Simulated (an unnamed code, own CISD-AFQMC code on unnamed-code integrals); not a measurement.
CFNSi, SMILES `N#C[Si]F` (lower singlet) (charge 0, multiplicity 1). This singlet lies 2.01 eV below the relaxed triplet at the level B3LYP/cc-pVTZ // PBE0-D3(BJ)/def2-TZVP (unnamed code).

Cartesian coordinates (Å):
```xyz
4

N     -1.9188    -0.1708     0.1916
C     -0.7947     0.0544     0.0471
Si     0.9565     0.7362    -0.2639
F      1.7570    -0.6198     0.0252
```
Charge 0, multiplicity 1.

Frozen-core energies in cc-pVDZ from the unnamed code at a geometry from PBE0-D3(BJ)/def2-TZVP; the HF reference has <S^2> = 0.00 (restricted, and unstable towards unrestricted orbitals) and the T1 diagnostic is 0.016.

| level | energy (Ha) |
|---|---|
| HF | -480.70554 |
| MP2 | -481.24121 |
| CCSD | -481.25844 |

Problem. Estimate the energies of CCSD(T), CCSDT, phaseless AFQMC, CISD trial (own CISD-AFQMC code on the unnamed code integrals; ±0.40 mHa) and CCSDT(Q), and give each level's difference from CCSDT(Q).

Solution. 
```
level                                                                             energy (Ha)  difference from CCSDT(Q) (mHa)
--------------------------------------------------------------------------------  -----------  ------------------------------
MP2                                                                                -481.24121                           39.15
CCSD                                                                               -481.25844                           21.92
CCSD(T)                                                                            -481.27744                            2.92
CCSDT                                                                              -481.27803                            2.33
phaseless AFQMC, CISD trial (own CISD-AFQMC code on the unnamed code integrals; ±0.40 mHa)   -481.27968                            0.68
CCSDT(Q)                                                                           -481.28036                            0.00
```
